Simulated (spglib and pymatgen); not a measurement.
```cif
data_Cs12Sb4Se16
_chemical_formula_sum 'Cs12 Sb4 Se16'
_space_group_name_H-M_alt 'Pnma'
_space_group_IT_number 62
_space_group_name_Hall '-P 2ac 2n'
_cell_length_a 10.31166
_cell_length_b 12.09940
_cell_length_c 10.61753
_cell_angle_alpha 90.000
_cell_angle_beta 90.000
_cell_angle_gamma 90.000
loop_
_space_group_symop_operation_xyz
  'x, y, z'
  '-x, -y, -z'
  '-x+1/2, -y, z+1/2'
  'x+1/2, y, -z+1/2'
  'x+1/2, -y+1/2, -z+1/2'
  '-x+1/2, y+1/2, z+1/2'
  '-x, y+1/2, -z'
  'x, -y+1/2, z'
loop_
_atom_site_label
_atom_site_type_symbol
_atom_site_symmetry_multiplicity
_atom_site_Wyckoff_symbol
_atom_site_fract_x
_atom_site_fract_y
_atom_site_fract_z
_atom_site_occupancy
Cs1 Cs 8 d 0.05296 0.04178 0.19779 1
Cs2 Cs 4 c 0.14727 0.75000 0.41433 1
Sb1 Sb 4 c 0.27138 0.25000 0.47710 1
Se1 Se 8 d 0.15086 0.07929 0.53456 1
Se2 Se 4 c 0.01090 0.75000 0.08128 1
Se3 Se 4 c 0.30504 0.25000 0.24498 1
```

**Question.** List the strongest reflections for Co Kα radiation (λ = 1.79026 Å).

**Answer.** Simulated powder pattern, Co Kα, λ = 1.79026 Å (kinematic, ideal powder, no thermal factors, no anomalous dispersion; the 30 strongest lines at most, above 1 %, up to 2θ = 90°):

```
2θ (°)  I/Imax (%)          hkl
------  ----------  -----------
16.31           34        (111)
22.26           19        (201)
25.93           44        (022)
26.37           59        (220)
27.47           15        (031)
27.84           47        (122)
28.01           35        (202)
30.56           53        (013)
31.02           32        (103)
31.77           48        (301)
32.22           32        (113)
32.73          100        (230)
32.94           14        (311)
32.96           16        (222)
33.95           16        (132)
34.21           46        (231)
34.43           42        (040)
35.59           40        (123)
37.20           22        (312)
39.83           45  (223)+(042)
41.87           23        (401)
50.36           19        (333)
51.25           21        (314)
52.70           18        (060)
53.24           21        (053)
54.31           13        (153)
59.30           31        (531)
62.28           18        (325)
68.70           17        (354)
69.39           13        (524)
```

The structure is the DFT-relaxed one (GGA, GGA+U or r2SCAN) of Materials Project entry mp-17811. Analysis: spglib and pymatgen, 0.01 Å.
